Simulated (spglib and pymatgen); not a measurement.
Sc₆Al₁₆Rh₇: a form to analyse

An unreduced description of a crystal follows.

```xyz
29
Lattice="2.8914 -6.4222 5.2124 14.6184 2.9167 2.8493 6.2020 5.3368 3.1351" Properties=species:S:1:pos:R:3 pbc="T T T"
Al     6.4872     3.0859     2.5647
Al    13.6765    -1.8601     7.2120
Al    14.3643     3.6871     6.3005
Al     7.8967     2.4698     4.8740
Al    11.2055    -2.0129     5.9590
Al    14.4664     0.9456     6.7163
Al     9.2703     2.2856     2.4702
Al     6.3354    -2.9731     4.9835
Al     3.8644    -3.1259     3.7306
Al     7.1068    -0.3359     5.3696
Al    12.9548     4.3032     3.9912
Al    16.6361     0.6866     8.7080
Al     8.5380     4.8506     3.6014
Al    12.3135     1.9224     5.2638
Al     9.2764    -0.5949     7.3614
Al     5.3792    -0.8494     3.2599
Rh     7.3248     0.7181     2.8650
Rh     8.7704    -2.4930     5.4713
Rh    14.6340     2.1765     4.2897
Rh    19.1806     1.6337     8.4635
Rh    11.8714     0.1754     7.0388
Rh    10.4257     3.3865     4.4326
Rh    16.0796    -1.0346     6.8959
Sc     9.9505     0.2758     4.5458
Sc    18.4119     7.2492     5.4325
Sc    19.5943     4.6229     7.5641
Sc    15.8756     5.0668     4.1505
Sc     4.6991     1.1604     1.1842
Sc    17.0580     2.4405     6.2820
```

Determine the space group and list the independent atoms.

Cubic, point group m-3m, Pearson symbol cF116; the primitive cell holds 29 atoms. Sites, in one of the equivalent choices of origin:

Space group Fm-3m (No. 225); a = 12.3915 Å, b = 12.3915 Å, c = 12.3915 Å, α = 90.00°, β = 90.00°, γ = 90.00°

```json
[
 {"atom": "Sc", "site": "24e", "symmetry": "4m.m", "x": "0.0000", "y": "0.0000", "z": "0.2955"},
 {"atom": "Al", "site": "32f", "symmetry": ".3m", "x": "0.1193", "y": "0.1193", "z": "0.1193"},
 {"atom": "Al", "site": "32f", "symmetry": ".3m", "x": "0.3327", "y": "0.3327", "z": "0.3327"},
 {"atom": "Rh", "site": "4a", "symmetry": "m-3m", "x": "0.0000", "y": "0.0000", "z": "0.0000"},
 {"atom": "Rh", "site": "24d", "symmetry": "m.mm", "x": "0.0000", "y": "0.2500", "z": "0.2500"}
]
```

The structure is the DFT-relaxed one (GGA, GGA+U or r2SCAN) of Materials Project entry mp-1194154. Worked out with spglib and pymatgen to 0.01 Å.
